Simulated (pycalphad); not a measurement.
All values are pycalphad results on the COST 507 light-alloy database (1999) (1 atm), not direct measurements. No gas phase is included, though pure Mg would boil below 1600 K. These are 1990s assessments: newer ones move some temperatures and phases. Kinetics are ignored, which matters at the lower temperatures.

Molar enthalpy of Cu-55.5Mg (at.%) in equilibrium (SER reference):

```json
[
 {"T (K)": "1600", "H (kJ/mol)": "40.86", "phases": "liquid"},
 {"T (K)": "1525", "H (kJ/mol)": "38.39", "phases": "liquid"},
 {"T (K)": "1450", "H (kJ/mol)": "35.91", "phases": "liquid"},
 {"T (K)": "1375", "H (kJ/mol)": "33.44", "phases": "liquid"},
 {"T (K)": "1300", "H (kJ/mol)": "30.97", "phases": "liquid"},
 {"T (K)": "1225", "H (kJ/mol)": "28.52", "phases": "liquid"},
 {"T (K)": "1150", "H (kJ/mol)": "26.09", "phases": "liquid"},
 {"T (K)": "1075", "H (kJ/mol)": "23.68", "phases": "liquid"},
 {"T (K)": "1000", "H (kJ/mol)": "21.29", "phases": "liquid"},
 {"T (K)": "925", "H (kJ/mol)": "18.90", "phases": "liquid"},
 {"T (K)": "900", "H (kJ/mol)": "18.12", "phases": "liquid"},
 {"T (K)": "850", "H (kJ/mol)": "15.39", "phases": "liquid + LAVES_C15"},
 {"T (K)": "825", "H (kJ/mol)": "4.52", "phases": "CUMG2 + LAVES_C15"},
 {"T (K)": "800", "H (kJ/mol)": "3.74", "phases": "CUMG2 + LAVES_C15"},
 {"T (K)": "775", "H (kJ/mol)": "2.97", "phases": "CUMG2 + LAVES_C15"},
 {"T (K)": "700", "H (kJ/mol)": "0.73", "phases": "CUMG2 + LAVES_C15"},
 {"T (K)": "625", "H (kJ/mol)": "-1.43", "phases": "CUMG2 + LAVES_C15"},
 {"T (K)": "550", "H (kJ/mol)": "-3.51", "phases": "CUMG2 + LAVES_C15"},
 {"T (K)": "475", "H (kJ/mol)": "-5.52", "phases": "CUMG2 + LAVES_C15"},
 {"T (K)": "400", "H (kJ/mol)": "-7.47", "phases": "CUMG2 + LAVES_C15"}
]
```

Cooling from 900 K to 825 K, across the freezing range, releases 13.6 kJ/mol, or 325 J/g. The slope is 31 J/(mol K) in the liquid and 31 J/(mol K) just below the solidus, where it includes any heat of precipitation. Liquidus 886 K, solidus 825 K. Changes were sought between steps of 25 K, so a narrower field can be missed.

Database names, with the compositions (at.%) that they take in these runs: LAVES_C15: Cu 64-67 Mg 33-36; CUMG2: Mg 67 Cu 33.
